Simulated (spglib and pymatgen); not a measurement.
## BaFeO₃ structure problem

Data:

```
BaFeO3
1.0
    3.95157     0.00000     0.00000
    0.00000     3.95157     0.00000
    0.00000     0.00000     3.95157
Ba Fe O
1 1 3
Direct
  0.00000   0.00000   0.00000
  0.50000   0.50000   0.50000
  0.00000   0.50000   0.50000
  0.50000   0.00000   0.50000
  0.50000   0.50000   0.00000
```

### Question
Find the space group, the conventional cell and the occupied Wyckoff positions.

### Answer
Cubic, point group m-3m, Pearson symbol cP5, cubic perovskite structure; the primitive cell holds 5 atoms. Sites, in one of the equivalent choices of origin:

Space group Pm-3m (No. 221); a = b = c = 3.9516 Å, α = β = γ = 90.00°

```
atom  site  symmetry       x       y       z
----  ----  --------  ------  ------  ------
Ba      1a      m-3m  0.0000  0.0000  0.0000
Fe      1b      m-3m  0.5000  0.5000  0.5000
O       3c    4/mm.m  0.0000  0.5000  0.5000
```

The structure is the DFT-relaxed one (GGA, GGA+U or r2SCAN) of Materials Project entry mp-19035. Worked out with spglib and pymatgen to 0.01 Å.
